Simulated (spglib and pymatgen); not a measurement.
Space group Pm-3m (No. 221); a = 4.095 Å, b = 4.095 Å, c = 4.095 Å, α = 90.00°, β = 90.00°, γ = 90.00°

| atom | site | symmetry | x | y | z |
|---|---|---|---|---|---|
| Hf | 1a | m-3m | 0.0000 | 0.0000 | 0.0000 |
| B | 1b | m-3m | 0.5000 | 0.5000 | 0.5000 |
| Rh | 3c | 4/mm.m | 0.0000 | 0.5000 | 0.5000 |

Problem. Expand the sites to the full conventional cell.

Solution. 5 atoms, in fractional coordinates:

```tsv
atom	x	y	z
Hf	0.0000	0.0000	0.0000
B	0.5000	0.5000	0.5000
Rh	0.0000	0.5000	0.5000
Rh	0.5000	0.0000	0.5000
Rh	0.5000	0.5000	0.0000
```

The structure is the DFT-relaxed one (GGA, GGA+U or r2SCAN) of Materials Project entry mp-1017578. Worked out with spglib and pymatgen to 0.01 Å.
